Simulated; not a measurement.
DFT, PBE, plane waves, the program's default PAW files: unreconstructed Si(100) slab of 8 layers, 1x1, C adatom, atoms displaced (Si8C), unrelaxed, 9 atoms. Basis and mesh were picked for this test and aren't claimed converged.

| Quantity | Result |
|---|---|
| cell | 3.84, 3.84, 21.10 Å; 90, 90, 90° |
| distance to the nearest atom | 1.97 to 2.35 Å |
| task | single point |
| k mesh | 6×6×1 |
| hamiltonian.xc | pbe |
| kind of files | paw |
| scf.occupations.method | fermi_dirac |
| scf.occupations.width | 0.05 eV |
| scf.initial_density.chi_scale | 0.1 |
| output.forces | true |
| binding of workers (--pin) | off |
| k-point pools (--kpoint-pools) | 1 |
| memory maximum (--max-ram) | 8GiB |
| accuracy | medium (default) |
| basis.precision | auto (default) |
| basis.xc_grid | 2 (default) |
| scf.eigensolver.kind | auto (default) |
| scf.convergence.dr2_threshold | 1e-07 (default) |
| scf.lower_state_search | light (default) |
| k-points after symmetry | 20 |
| bands at the start | 27 |
| electrons | 36 |
| plane waves at Γ | 6143 |
| cutoff (eV) | 420 |
| FFT grid | 27×27×144 |
| symmetry operations | 1 |

Settings of this run: scf.mixing.algorithm = broyden, scf.mixing.preconditioner = auto, scf.mixing.beta = 0.1, scf.algorithm = auto; 4 threads.

| iteration | dr2 (eV) | Hψ |
|---|---|---|
| 1 | 3.74e2 | 4052 |
| 2 | 2.50e2 | 836 |
| 3 | 6.89e1 | 2439 |
| 4 | 4.29e1 | 700 |
| 5 | 4.34e1 | 498 |
| 6 | 9.81e0 | 1070 |
| 7 | 1.01e1 | 692 |
| 8 | 9.51e0 | 500 |
| 9 | 1.12e1 | 500 |
| 10 | 9.80e0 | 500 |
| 11 | 6.41e0 | 995 |
| 12 | 1.31e0 | 778 |
| 13 | 1.05e0 | 752 |
| 14 | 1.20e-1 | 560 |
| 15 | 4.00e-2 | 1205 |
| 16 | 1.75e-2 | 518 |
| 17 | 6.68e-3 | 890 |
| 18 | 1.63e-3 | 516 |
| 19 | 1.72e-3 | 507 |
| 20 | 2.43e-4 | 874 |
| 21 | 1.70e-4 | 507 |
| 22 | 1.14e-4 | 507 |
| 23 | 7.32e-5 | 507 |
| 24 | 5.99e-5 | 536 |
| 25 | 2.99e-5 | 737 |
| 26 | 2.30e-5 | 507 |
| 27 | 1.67e-5 | 507 |
| 28 | 1.14e-5 | 507 |
| 29 | 5.42e-6 | 869 |
| 30 | 2.97e-6 | 781 |
| 31 | 1.37e-6 | 507 |
| 32 | 4.89e-7 | 863 |
| 33 | 2.88e-7 | 741 |
| 34 | 1.52e-7 | 673 |
| 35 | 4.52e-8 | 1745 |

It converged after 35 SCF iterations (all cycles of the run, searches included).

Question: The cycle is slow. Which setting should be changed?

Answer: One answer among several that fit: scf.mixing.beta = not set (14 SCF iterations (all cycles of the run, searches included)) or scf.mixing.beta = 0.7 (14 SCF iterations (all cycles of the run, searches included)) or scf.mixing.beta = 1 (14 SCF iterations (all cycles of the run, searches included)) or scf.mixing.beta = 0.3 (16 SCF iterations (all cycles of the run, searches included)), all else kept. With more settings changed, the fewest of all runs of this system: scf.mixing.algorithm = auto (default), scf.mixing.beta = not set, scf.algorithm = direct_min (9). The first change moves the result by: energy under 0.001 meV/atom, forces (largest component) 0.18 meV/Å. Counts are of single runs.

Keys are those of the program.
